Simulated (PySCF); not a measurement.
C₂H₈GeMg, SMILES [Mg]([GeH3])[CH2]C. Atoms are numbered in the order given.

```xyz
12

Mg     0.5036    -0.5671    -0.2520
C      1.6887    -1.8919    -1.3940
C      1.5865    -1.7472    -2.9226
H      1.4261    -2.9260    -1.0992
H      2.7422    -1.7675    -1.0776
H      1.8859    -0.7415    -3.2663
H      0.5577    -1.9110    -3.2883
H      2.2290    -2.4667    -3.4638
Ge    -0.9562     1.0645     1.1456
H     -1.0009     0.7334     2.6641
H     -0.4885     2.5460     1.0840
H     -2.4490     1.1091     0.7132
```

The structure is a stationary point at B3LYP-D3(BJ)/def2-SVP. The structure was generated by enumeration; whether it is a known compound was not checked. One conformer was computed; it need not be the lowest.

These are C-PCM-M06-2X/def2-SVP (PySCF 2.14.0) values and carry that method's errors.

The values are the electrostatic part of the solvation free energy, E(continuum) − E(gas) at the gas-phase geometry, in a cavity of scaled van der Waals radii (PySCF's table); cavitation and dispersion terms are not included. A continuum can't describe solvent molecules that bind to the metal. In vacuum the orbital gap is 6.88 eV. The dipole moment in vacuum is 1.48 D.

```
solvent             ε  ΔG(elec) (kcal/mol)  dipole (D)  gap (eV)
--------------  -----  -------------------  ----------  --------
water           78.36                 -8.3        2.15      7.24
chloroform       4.71                 -6.3        1.98      7.18
ethylethanoate   5.99                 -6.7        2.02      7.19
```
